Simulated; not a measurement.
# MgO (001) on Au(100): work function and capacitance, part 2 of 5

Wanted: Δφ, ε and EOT of MgO (001) on Au(100).

Plane-wave DFT, PBE-D3(BJ), built-in PAW (the session's first sound run).

So far, work function, upper face (eV): step 2 (the bare metal) 4.99.

## (3) Film on the metal, relaxed, 6 atoms, units 1

System of this step: 1 unit of MgO (001) on Au(100). The cell holds 6 atoms: 4 Au, 1 Mg and 1 O. Cell: a = 2.977 Å, b = 2.977 Å, c = 26.089 Å, α = 90.0°, β = 90.0°, γ = 90.0°. Regions: metal, 4 atoms (4 Au); film, 2 atoms (1 Mg and 1 O). Vacuum lies along c.

The structure is relaxed first, because levels and dipoles at a surface follow the positions of the outer atoms.

input.yaml

```yaml
crystal:
  lattice:
    - [2.97691955, 0.0, 0.0]
    - [0.0, 2.97691955, 0.0]
    - [0.0, 0.0, 26.0893443986]
  atoms:
    - { symbol: Au, position: [0.5, 0.5, 0.3449684232] }
    - { symbol: Au, position: [0.0, 0.0, 0.4212236216] }
    - { symbol: Au, position: [0.5, 0.5, 0.49747882] }
    - { symbol: Au, position: [0.0, 0.0, 0.5737340184] }
    - { symbol: Mg, position: [0.5, 0.5, 0.6550315768] }
    - { symbol: O, position: [0.0, 0.0, 0.6550315768] }
kpoints:
  mp_grid: { grid: [12, 12, 1] }
hamiltonian:
  xc: pbe
  dispersion: d3bj
scf:
  occupations: { method: fermi_dirac, width: 0.1 }
  convergence: { dr2_threshold: 1.0e-09 }
efield:
  axis: 3
  dipole_correction: true
  ramp_position: 0.97
  ramp_width: 0.06
relax:
  f_tol: 0.01
  max_steps: 90
  constraints: [{ sites: [0, 1] }]
output:
  write_potential: true
  write_density: true
  volumetric_format: npy
```

Started as:

```
dft run input.yaml --threads 4 --pin off --max-ram 12288MiB --backend cpu --events-out ev --progress --plain --runs-dir out
```

Numbers of over 12 decimals in the logs are rounded to 6 here.

The log of the run:

```text
[...]
Crystal: 6 atoms, lattice volume = 231.205 Å³
Basis set: ecut = 420 eV, 4363 PW (Γ), exchange–correlation on 40×40×360 points (8 copies of the dense FFT grid, shifted against one another)
Bands: 56, of which v1, the nominal top of the filled ones, is band 46 counted from 1 (45 counted from 0)
Symmetry: 8 space group operations
[...]
k-points: 28 of 144
[...]
SCF iter   1: F=—  HF=-55091.673383 eV  |F-HF|=—  |Δ(HF+E_count)|=         —  Δρ=2.41e-3  dr2=1.17e-1  ethr=1.77e-3  p=0.108 e·Å  D=8.45e-2 V/Å  ΔV_dip=-2.21 eV  dr2_dipole=2.68e-2  V_vac-E_F(+/−)=2.51/4.71 eV  ⟨swp⟩=8.2  Hψ=6825  notcnv=0  defer=27
[...]
SCF iter  10: F=-55091.676284 eV  HF=-55091.676284 eV  |F-HF|=2.04e-10  |Δ(HF+E_count)|=   3.17e-9  Δρ=1.84e-7  dr2=1.82e-10  ethr=1.09e-12  p=0.121 e·Å  D=9.51e-2 V/Å  ΔV_dip=-2.48 eV  dr2_dipole=4.78e-11  V_vac-E_F(+/−)=2.54/5.02 eV  ⟨swp⟩=8.6  Hψ=9047  notcnv=0
SCF 1 converged in 10 iterations: F = -55091.676284 eV  dr2 = 1.82e-10
[...]
relax step   1: F+E_penalty+E_count = -55091.67628419 eV  Δ(F+E_penalty+E_count) = +0.000e0 eV  max|allowed force component| = 2.913e0 eV/Å  Δτ_max = 0.0000 Å  (10 SCF iters, accepted)
[...]
SCF iter   9: F=-55092.023906 eV  HF=-55092.023906 eV  |F-HF|=1.25e-8  |Δ(HF+E_count)|=   8.83e-9  Δρ=5.56e-7  dr2=6.86e-10  ethr=1.09e-12  p=0.105 e·Å  D=8.22e-2 V/Å  ΔV_dip=-2.15 eV  dr2_dipole=9.72e-11  V_vac-E_F(+/−)=2.87/5.01 eV  ⟨swp⟩=7.4  Hψ=10177  notcnv=0
SCF 2 converged in 9 iterations: F = -55092.023906 eV  dr2 = 6.86e-10
relax step   2: F+E_penalty+E_count = -55092.02390643 eV  Δ(F+E_penalty+E_count) = -3.476e-1 eV  max|allowed force component| = 1.205e0 eV/Å  Δτ_max = 0.1364 Å  (9 SCF iters, accepted)
[...]
SCF iter  10: F=-55092.115971 eV  HF=-55092.115971 eV  |F-HF|=6.08e-9  |Δ(HF+E_count)|=   3.00e-8  Δρ=2.89e-7  dr2=3.15e-10  ethr=1.09e-12  p=0.052 e·Å  D=4.11e-2 V/Å  ΔV_dip=-1.07 eV  dr2_dipole=3.07e-12  V_vac-E_F(+/−)=3.93/5.01 eV  ⟨swp⟩=8.6  Hψ=9095  notcnv=0
SCF 3 converged in 10 iterations: F = -55092.115971 eV  dr2 = 3.15e-10
[...]
relax step   3: F+E_penalty+E_count = -55092.11597139 eV  Δ(F+E_penalty+E_count) = -9.206e-2 eV  max|allowed force component| = 3.345e-1 eV/Å  Δτ_max = 0.1937 Å  (10 SCF iters, accepted)
[...]
relax step   4: F+E_penalty+E_count = -55092.13563638 eV  Δ(F+E_penalty+E_count) = -1.966e-2 eV  max|allowed force component| = 1.089e-1 eV/Å  Δτ_max = 0.1219 Å  (9 SCF iters, accepted)
SCF iter   1: F=—  HF=-55092.136960 eV  |F-HF|=—  |Δ(HF+E_count)|=         —  Δρ=3.40e-4  dr2=3.91e-4  ethr=5.30e-6  p=0.062 e·Å  D=4.84e-2 V/Å  ΔV_dip=-1.26 eV  dr2_dipole=1.38e-4  V_vac-E_F(+/−)=3.75/5.01 eV  ⟨swp⟩=3.3  Hψ=3456  notcnv=0  defer=65
[...]
SCF iter   7: F=-55092.136686 eV  HF=-55092.136686 eV  |F-HF|=4.66e-10  |Δ(HF+E_count)|=   2.51e-9  Δρ=2.48e-7  dr2=2.60e-10  ethr=1.09e-12  p=0.064 e·Å  D=5.05e-2 V/Å  ΔV_dip=-1.32 eV  dr2_dipole=7.79e-11  V_vac-E_F(+/−)=3.69/5.01 eV  ⟨swp⟩=9.0  Hψ=9301  notcnv=0
SCF 5 converged in 7 iterations: F = -55092.136686 eV  dr2 = 2.60e-10
relax step   5: F+E_penalty+E_count = -55092.13668595 eV  Δ(F+E_penalty+E_count) = -1.050e-3 eV  max|allowed force component| = 4.520e-3 eV/Å  Δτ_max = 0.0122 Å  (7 SCF iters, accepted)
NSCF: frozen V_eff on 28 k-points
[...]
SCF converged after 7 iterations
Free energy (F): -55092.136686 eV
[...]
Internal energy: -55092.087880 eV  (E = F + TS)
E sigma→0 (E₀):  -55092.112283 eV
Entropy (-TS):   -0.048806 eV (-8.134 meV/atom)
Fermi energy:    4.165436 eV
Dipole field:    D = 0.050469 V/Å  (p = 0.064485 e·Å, saw-weighted, corrected)
Work function:   Φ+ = 3.6948 eV   Φ− = 5.0115 eV
[...]
--- Forces (eV/Å), atoms counted from 1 ---
  atom   1  Au     0.00000000    -0.00000000     0.11943154
  atom   2  Au    -0.00000000     0.00000000    -0.11827528
  atom   3  Au    -0.00000000     0.00000000    -0.00426346
  atom   4  Au     0.00000000     0.00000000     0.00250806
  atom   5  Mg    -0.00000000    -0.00000000    -0.00392596
  atom   6  O      0.00000000    -0.00000000     0.00452038
  max |Σ_I F_I| component: 4.73e-6 eV/Å
--- Band table (eV; the first three rows and the last of 28) ---
  k-point 0: bands = [... 42 lower, 1.9721, 2.1450, 2.2643, 2.4056, 2.4056, 4.0934, 5.5984, 7.1950, ... 6 higher]
  k-point 1: bands = [... 42 lower, 1.9653, 2.0413, 2.2136, 2.4355, 2.6193, 4.3481, 5.9497, 7.3160, ... 6 higher]
  k-point 2: bands = [... 42 lower, 1.8053, 1.9872, 2.2331, 2.4427, 3.0231, 4.9526, 6.7360, 7.7009, ... 6 higher]
  k-point 27: bands = [... 42 lower, 2.8367, 2.8501, 5.9897, 5.9897, 8.3512, 8.3512, 8.6408, 8.6711, ... 6 higher]
--- Relaxed structure (5 steps of the walk, 5 accepted, 0 SCFs on fresh bases) ---
  F+E_penalty+E_count = -55092.13668595 eV   max|allowed force component| = 4.520e-3 eV/Å
  atoms:
    - { symbol: Au, position: [0.5, 0.5, 0.344968] }
    - { symbol: Au, position: [0.0, 0.0, 0.421224] }
    - { symbol: Au, position: [0.5, 0.5, 0.496899] }
    - { symbol: Au, position: [-2.904794046308235e-18, 0.0, 0.572028] }
    - { symbol: Mg, position: [0.5, 0.5, 0.664569] }
    - { symbol: O, position: [2.6280151435530473e-17, 0, 0.670466] }
```

It took 42 s on 4 threads of Arm Neoverse V1, shared host; peak memory 0.7 GiB; 2.7 min of CPU time.

Step by step:

```
step  energy less that of the first step (eV)  largest force component (eV/Å)
   1                                   0.0000                          2.9125
   2                                  -0.3476                          1.2052
   3                                  -0.4397                          0.3345
   4                                  -0.4594                          0.1089
   5                                  -0.4604                          0.0045
```

The run keeps the 8 symmetry operations that it works with, so distortions that break them were not tested.

The atoms that moved most (Å):

```
atom     dx     dy      dz  length
  O6  0.000  0.000   0.403   0.403
 Mg5  0.000  0.000   0.249   0.249
 Au4  0.000  0.000  -0.045   0.045
 Au3  0.000  0.000  -0.015   0.015
```

Final coordinates:

```xyz
6
Lattice="2.9769 0.0000 0.0000 0.0000 2.9769 0.0000 0.0000 0.0000 26.0893" Properties=species:S:1:pos:R:3
Au    1.4885    1.4885    9.0000
Au    0.0000    0.0000   10.9894
Au    1.4885    1.4885   12.9638
Au    0.0000    0.0000   14.9238
Mg    1.4885    1.4885   17.3382
O     0.0000    0.0000   17.4920
```

This step gave:

```yaml
energy_at_zero_smearing: -55092.1123 eV
work_function_upper_face: 3.695 eV
work_function_lower_face: 5.012 eV
dipole_along_the_normal: 0.06448 e·Å
step_between_the_vacuum_levels: -1.317 eV
```

Running mean over 1.989 and then 2.105 Å of the planar mean; the ramp of the sawtooth is left out. Table of electron's electrostatic potential energy less the Fermi level by z:

```
z (Å)  electron's electrostatic potential energy less the Fermi level (eV)
  3.5                                                                 5.01
  4.0                                                                 5.01
  4.5                                                                 5.01
  5.0                                                                 5.00
  5.5                                                                 4.98
  6.0                                                                 4.90
  6.5                                                                 4.53
  7.0                                                                 3.38
  7.5                                                                 1.25
  8.0                                                                -1.50
  8.5                                                                -4.25
  9.0                                                                -6.37
  9.5                                                                -7.52
 10.0                                                                -7.92
 10.5                                                                -8.06
 11.0                                                                -8.16
 11.5                                                                -8.22
 12.0                                                                -8.25
 12.5                                                                -8.26
 13.0                                                                -8.28
 13.5                                                                -8.27
 14.0                                                                -8.21
 14.5                                                                -7.92
 15.0                                                                -7.07
 15.5                                                                -6.15
 16.0                                                                -5.75
 16.5                                                                -5.73
 17.0                                                                -6.01
 17.5                                                                -5.70
 18.0                                                                -3.96
 18.5                                                                -1.48
 19.0                                                                0.970
 19.5                                                                 2.75
 20.0                                                                 3.48
 20.5                                                                 3.64
 21.0                                                                 3.68
 21.5                                                                 3.69
 22.0                                                                 3.69
 22.5                                                                 3.69
 23.0                                                                 3.69
```

The relaxation took 5 steps and lowered the energy by 0.46 eV; the largest force on the free atoms ends at 0.0045 eV/Å.

The work function is now 3.69 eV, -1.30 eV from the bare metal.

## (4) Atoms held, 6 atoms, units 1, field 0.1 V/Å

A sawtooth potential applies the field, turning back in the middle of the vacuum. With the dipole correction the typed value is the field outside the slab. The induced dipole is small, so the SCF threshold is tight.

input.yaml

```yaml
crystal:
  lattice:
    - [2.97691955, 0.0, 0.0]
    - [0.0, 2.97691955, 0.0]
    - [0.0, 0.0, 26.0893443986]
  atoms:
    - { symbol: Au, position: [0.5, 0.5, 0.3449684232] }
    - { symbol: Au, position: [0.0, 0.0, 0.4212236216] }
    - { symbol: Au, position: [0.5, 0.5, 0.4968990598] }
    - { symbol: Au, position: [0.0, 0.0, 0.5720280499] }
    - { symbol: Mg, position: [0.5, 0.5, 0.6645686327] }
    - { symbol: O, position: [0.0, 0.0, 0.6704657553] }
kpoints:
  mp_grid: { grid: [12, 12, 1] }
hamiltonian:
  xc: pbe
  dispersion: d3bj
scf:
  occupations: { method: fermi_dirac, width: 0.1 }
  convergence: { dr2_threshold: 1.0e-10 }
efield:
  axis: 3
  dipole_correction: true
  ramp_position: 0.9754
  ramp_width: 0.0606
  amplitude: 0.1
output:
  write_potential: true
  write_density: true
  volumetric_format: npy
```

The log of the run:

```text
[...]
Crystal: 6 atoms, lattice volume = 231.205 Å³
Basis set: ecut = 420 eV, 4363 PW (Γ)
Bands: 56, of which v1, the nominal top of the filled ones, is band 46 counted from 1 (45 counted from 0)
Symmetry: 8 space group operations
[...]
k-points: 28 of 144
[...]
SCF iter   1: F=—  HF=-55096.237374 eV  |F-HF|=—  |Δ(HF+E_count)|=         —  Δρ=7.05e-2  dr2=2.03e1  ethr=3.10e-3  p=0.055 e·Å  D=4.27e-2 V/Å  ΔV_dip=-1.11 eV  dr2_dipole=1.63e0  V_vac-E_F(+/−)=5.17/3.90 eV  ⟨swp⟩=8.8  Hψ=6820  notcnv=0  defer=18
[...]
SCF iter  15: F=-55092.145761 eV  HF=-55092.145761 eV  |F-HF|=5.82e-11  |Δ(HF+E_count)|=  5.46e-10  Δρ=1.69e-7  dr2=7.66e-11  ethr=1.00e-12  p=0.118 e·Å  D=9.23e-2 V/Å  ΔV_dip=-2.41 eV  dr2_dipole=3.35e-12  V_vac-E_F(+/−)=4.33/4.35 eV  ⟨swp⟩=14.2  Hψ=7536  notcnv=0
SCF 1 converged in 15 iterations: F = -55092.145761 eV  dr2 = 7.66e-11
[...]
SCF converged after 15 iterations
Free energy (F): -55092.145761 eV
[...]
Internal energy: -55092.096924 eV  (E = F + TS)
E sigma→0 (E₀):  -55092.121343 eV
Entropy (-TS):   -0.048837 eV (-8.139 meV/atom)
Fermi energy:    4.161237 eV
Dipole field:    D = 0.092252 V/Å  (p = 0.117872 e·Å, saw-weighted, corrected)
Work function:   not extracted (applied field tilts the vacuum); planar V_es + V_field profile in the machine report
[...]
--- Band table (eV; the first three rows and the last of 28) ---
  k-point 0: bands = [... 42 lower, 1.9756, 2.1447, 2.2577, 2.4018, 2.4018, 4.0980, 5.5930, 7.3420, ... 6 higher]
  k-point 1: bands = [... 42 lower, 1.9617, 2.0459, 2.2079, 2.4311, 2.6171, 4.3510, 5.9487, 7.4587, ... 6 higher]
  k-point 2: bands = [... 42 lower, 1.7989, 1.9901, 2.2314, 2.4377, 3.0220, 4.9522, 6.7552, 7.8191, ... 6 higher]
  k-point 27: bands = [... 42 lower, 2.8284, 2.8582, 5.9850, 5.9850, 8.3455, 8.3455, 8.6358, 8.6669, ... 6 higher]
```

Elapsed: 15 s, on 4 threads; peak memory 0.76 GiB; 59 s of CPU time.

The column dr2 measures how far the density is from self-consistency, as an energy; F and HF (Harris–Foulkes) agree once it is small.

This step gave:

| Item | Value |
| --- | --- |
| energy at zero smearing | -55092.1213 eV |
| dipole along the normal | 0.1179 e·Å |

The dipole is 0.118 e·Å.

## (5) Atoms held, 6 atoms, units 1, field -0.1 V/Å

Changes to input.yaml since step 4:

```diff
@@ -25,3 +25,3 @@
   ramp_width: 0.0606
-  amplitude: 0.1
+  amplitude: -0.1
 output:
```

The log of the run:

```text
[...]
Crystal: 6 atoms, lattice volume = 231.205 Å³
Basis set: ecut = 420 eV, 4363 PW (Γ)
Bands: 56, of which v1, the nominal top of the filled ones, is band 46 counted from 1 (45 counted from 0)
Symmetry: 8 space group operations
[...]
k-points: 28 of 144
[...]
SCF iter   1: F=—  HF=-55096.202340 eV  |F-HF|=—  |Δ(HF+E_count)|=         —  Δρ=7.04e-2  dr2=2.02e1  ethr=3.10e-3  p=-0.054 e·Å  D=-4.27e-2 V/Å  ΔV_dip=1.11 eV  dr2_dipole=1.62e0  V_vac-E_F(+/−)=3.91/5.20 eV  ⟨swp⟩=8.8  Hψ=6827  notcnv=0  defer=16
[...]
SCF iter  16: F=-55092.132861 eV  HF=-55092.132861 eV  |F-HF|=1.46e-10  |Δ(HF+E_count)|=  1.46e-11  Δρ=6.05e-8  dr2=9.65e-12  ethr=1.00e-12  p=0.011 e·Å  D=8.66e-3 V/Å  ΔV_dip=-0.23 eV  dr2_dipole=3.76e-14  V_vac-E_F(+/−)=3.00/5.63 eV  ⟨swp⟩=14.1  Hψ=5631  notcnv=0
SCF 1 converged in 16 iterations: F = -55092.132861 eV  dr2 = 9.65e-12
[...]
SCF converged after 16 iterations
Free energy (F): -55092.132861 eV
[...]
Internal energy: -55092.084079 eV  (E = F + TS)
E sigma→0 (E₀):  -55092.108470 eV
Entropy (-TS):   -0.048783 eV (-8.130 meV/atom)
Fermi energy:    4.183312 eV
Dipole field:    D = 0.008658 V/Å  (p = 0.011063 e·Å, saw-weighted, corrected)
Work function:   not extracted (applied field tilts the vacuum); planar V_es + V_field profile in the machine report
[...]
--- Band table (eV; the first three rows and the last of 28) ---
  k-point 0: bands = [... 42 lower, 1.9901, 2.1590, 2.2848, 2.4233, 2.4233, 4.1016, 5.6159, 7.0386, ... 6 higher]
  k-point 1: bands = [... 42 lower, 1.9827, 2.0509, 2.2332, 2.4538, 2.6351, 4.3582, 5.9614, 7.1654, ... 6 higher]
  k-point 2: bands = [... 42 lower, 1.8255, 1.9982, 2.2489, 2.4614, 3.0380, 4.9660, 6.7198, 7.5811, ... 6 higher]
  k-point 27: bands = [... 42 lower, 2.8560, 2.8588, 6.0081, 6.0081, 8.3706, 8.3706, 8.6593, 8.6890, ... 6 higher]
```

It took 16 s on 4 threads; peak memory 0.76 GiB; 61 s of CPU time.

This step gave:

* energy at zero smearing: -55092.1085 eV
* dipole along the normal: 0.01106 e·Å

The dipole is 0.0111 e·Å.

## (6) Response with the atoms held, 6 atoms, units 1

This step: plane-wave DFT, PBE-D3(BJ), built-in PAW; a film on a metal in a field, atoms held.

The two fields give this film's response with the atoms held: the electronic part.

This step gave:

* equivalent conductor thickness p/(ε₀AE): 10.90 Å
* distance between the outer atoms: 8.492 Å
* vacuum-equivalent thickness: -0.9774 Å
* film thickness: 2.568 Å

Local field over the applied field, running mean. From the potentials at -0.1 and 0.1 V/Å; running mean over 1.989 and then 2.105 Å. Local field over applied field against z:

```
z (Å)  local field over applied field
  4.5                           0.996
  5.0                           0.988
  5.5                           0.970
  6.0                           0.927
  6.5                           0.843
  7.0                           0.709
  7.5                           0.535
  8.0                           0.348
  8.5                           0.188
  9.0                          0.0802
  9.5                          0.0252
 10.0                         0.00931
 10.5                          0.0103
 11.0                          0.0118
 11.5                          0.0114
 12.0                         0.00975
 12.5                         0.00838
 13.0                         0.00739
 13.5                         0.00590
 14.0                         0.00597
 14.5                          0.0132
 15.0                          0.0283
 15.5                          0.0489
 16.0                          0.0721
 16.5                          0.0926
 17.0                           0.126
 17.5                           0.193
 18.0                           0.302
 18.5                           0.455
 19.0                           0.622
 19.5                           0.769
 20.0                           0.878
 20.5                           0.943
 21.0                           0.975
 21.5                           0.990
 22.0                           0.996
```

The induced electron density oscillates, so the rows of the table below give means over windows of 1 Å about each position, cut where the curve ends. Its maxima inside the range that stand out by 2 % of the span (Å: e/Å³ per V/Å): 8.0: 0.00417, 9.0: 4.2e-4, 11.0: 2.1e-4, 14.6: 3.2e-4, 15.2: 1.7e-4, 16.7: 9.9e-4, 17.5: 7.5e-4. Its minima: 8.7: 2.2e-4, 9.9: -5.2e-4, 14.2: -9.6e-5, 14.9: -3.4e-4, 15.7: -0.00148, 17.2: -0.00103, 18.4: -0.00373.

Electrons, planar mean, per unit field. Induced electron density against z; means over each step:

z (Å), induced electron density (e/Å³ per V/Å) and a bar from the least value:
```
        5    0.00004 #############
        6    0.00032 ##############
        7    0.00176 ######################
        8    0.00329 ##############################
        9    0.00020 ##############
       10   -0.00025 ###########
       11    0.00011 #############
       12   -0.00002 #############
       13    0.00000 #############
       14    0.00004 #############
       15   -0.00007 ############
       16   -0.00064 #########
       17    0.00017 ##############
       18   -0.00187 ###
       19   -0.00240 
       20   -0.00059 ##########
       21   -0.00011 ############
       22   -0.00002 #############
```

By hand: between -0.1 and 0.1 V/Å the dipole changes by 0.1068 e·Å, a slope of 0.5340 e·Å²/V. A perfect conductor of thickness t has p = ε₀AEt, so t = 180.95 × 0.5340 / 8.862 = 10.90 Å (e/ε₀ = 180.95 V·Å, A in Å²).

From the metal's top layer to the film's top atom it is 2.6 Å, gap included. Seen from far outside, the potential is that of a bare conductor whose surface lies 0.98 Å over the top atom: the vacuum-equivalent thickness, -0.98 Å.

[end of part 2 of 5]

[Logs are printed without paths, hosts, clocks, repeated set-up lines and the standing remarks that a program may print on its own settings, such as how far it seeks lower states.]

[Hosts, paths, dates, database ids (printed as entryN), source tags and the programs' standing remarks are cut or masked in the printed files.]

[Maps of the electrostatic potential energy from the program leave out the sawtooth potential of an applied field or a dipole correction, so their vacuum need not be flat; planar profiles and work functions include it.]
